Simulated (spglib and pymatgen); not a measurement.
A powder of PrNiAs is hexagonal.

Simulated powder pattern, Co Kα, λ = 1.79026 Å (kinematic, ideal powder, no thermal factors, no anomalous dispersion; the 18 strongest lines at most, above 1 %, up to 2θ = 90°):

```csv
2θ (°),I/Imax (%)
29.11,11
38.86,100
51.61,40
51.67,13
60.36,1.6
60.41,3.1
66.44,21
76.05,26
83.36,1.4
83.41,1.4
88.82,20
88.91,10
```

Q: Index the lines and give the lattice centring and cell parameters.

A: Centring P, a = b = 4.1123 Å, c = 4.1080 Å, α = β = 90.00°, γ = 120.00°. Lines: 29.11° (1 0 -1 0), 38.86° (1 0 -1 1), 51.61° (1 1 -2 0), 51.67° (0002), 60.36° (2 0 -2 0), 60.41° (1 0 -1 2), 66.44° (2 0 -2 1), 76.05° (1 1 -2 2), 83.36° (2 1 -3 0), 83.41° (2 0 -2 2), 88.82° (2 1 -3 1), 88.91° (1 0 -1 3). The structure behind the pattern has space group P-6m2 (No. 187); the lines alone need not fix it.

The structure is the DFT-relaxed one (GGA, GGA+U or r2SCAN) of Materials Project entry mp-1206687. (spglib and pymatgen; tolerance 0.01 Å.)
